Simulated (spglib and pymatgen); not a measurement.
Film: KNdO2, R-3m, hexagonal axes (No. 166), a = b = 3.6222 Å, c = 18.6997 Å, α = β = 90.00°, γ = 120.00°.

Substrate: ZnO, P6₃mc (No. 186), a = b = 3.2373 Å, c = 5.2221 Å, α = β = 90.00°, γ = 120.00°; face (100).

**Question.** Find a small coincidence cell for low-index faces of KNdO2 on ZnO (100), and its misfit.

**Answer.** One answer among several that fit: lattice matching after Zur and McGill, cells up to 250 Å², about 3 % in length and 1 % in angle, strain as put on the film; geometry alone, chemistry at the interface ignored.

```tsv
film face	film meshes	substrate meshes	area (Å²)	side 1 (Å)	side 2 (Å)	angle (°)	strain 1 (%)	strain 2 (%)
(001)	none	–	–	–	–	–	–	–
(100)	none	–	–	–	–	–	–	–
(110)	none	–	–	–	–	–	–	–
(012)	7	10	169.1	6.47	26.11	90.0	-1.5	+3.0
```

ZnO: The structure is the DFT-relaxed one (GGA, GGA+U or r2SCAN) of Materials Project entry mp-2133.

Coordinates from mp-754158 of the Materials Project (computed, not measured). Analysis: spglib and pymatgen, 0.01 Å.
